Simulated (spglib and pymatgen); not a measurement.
## Na3InF6 in P2₁/c

```cif
data_F12In2Na6
_chemical_formula_sum 'Na6 In2 F12'
_space_group_name_H-M_alt 'P21/c'
_space_group_IT_number 14
_space_group_name_Hall '-P 2ybc'
_cell_length_a 5.56418
_cell_length_b 5.82870
_cell_length_c 9.70228
_cell_angle_alpha 90.000
_cell_angle_beta 123.445
_cell_angle_gamma 90.000
loop_
_atom_site_label
_atom_site_type_symbol
_atom_site_symmetry_multiplicity
_atom_site_Wyckoff_symbol
_atom_site_fract_x
_atom_site_fract_y
_atom_site_fract_z
_atom_site_occupancy
Na1 Na 2 d 0.50000 0.00000 0.50000 1
Na2 Na 4 e 0.71854 0.06401 0.23842 1
In1 In 2 a 0.00000 0.00000 0.00000 1
F1 F 4 e 0.25770 0.29417 0.08321 1
F2 F 4 e 0.10138 0.92767 0.23760 1
F3 F 4 e 0.36538 0.81968 0.05820 1
```

Task: Do the factor-group analysis of the Γ-point phonons.

Result: Point group 2/m, 20 atoms in the primitive cell, 60 modes. Γ = 12Ag + 12Bg + 18Au + 18Bu. Acoustic: Au + 2Bu. IR active: 17Au + 16Bu. Raman active: 12Ag + 12Bg. Silent: none. (Labels as in phonopy's character tables, standard setting.)

Structure: Materials Project mp-1210420, relaxed with DFT. By spglib and pymatgen, symprec 0.01 Å.
